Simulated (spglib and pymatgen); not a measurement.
An unreduced description of a crystal follows.

```
LuZnCuAs2
1.0
    2.63475     4.89570     5.49194
    3.00816     0.84325     5.88194
    3.32893    -1.89318    -1.43108
As Cu Lu Zn
2 1 1 1
Direct
  0.75572   0.12256   0.23388
  0.42238   0.96559   0.56721
  0.75572   0.51338   0.23388
  0.08905   0.52674   0.90055
  0.42238   0.58930   0.56721
```

**Question.** Determine the space group and list the independent atoms.

**Answer.** Trigonal, point group 3m, Pearson symbol hP5; the primitive cell holds 5 atoms. Sites, in one of the equivalent choices of origin:

Space group P3m1 (No. 156); a = b = 4.088 Å, c = 6.660 Å, α = β = 90.00°, γ = 120.00°

| atom | site | symmetry | x | y | z |
|---|---|---|---|---|---|
| Lu | 1b | 3m. | 0.3333 | 0.6667 | 0.9832 |
| Zn | 1a | 3m. | 0.0000 | 0.0000 | 0.3791 |
| Cu | 1c | 3m. | 0.6667 | 0.3333 | 0.6365 |
| As | 1c | 3m. | 0.6667 | 0.3333 | 0.2457 |
| As | 1a | 3m. | 0.0000 | 0.0000 | 0.7554 |

Structure: Materials Project mp-1222253, relaxed with DFT. (spglib and pymatgen; tolerance 0.01 Å.)
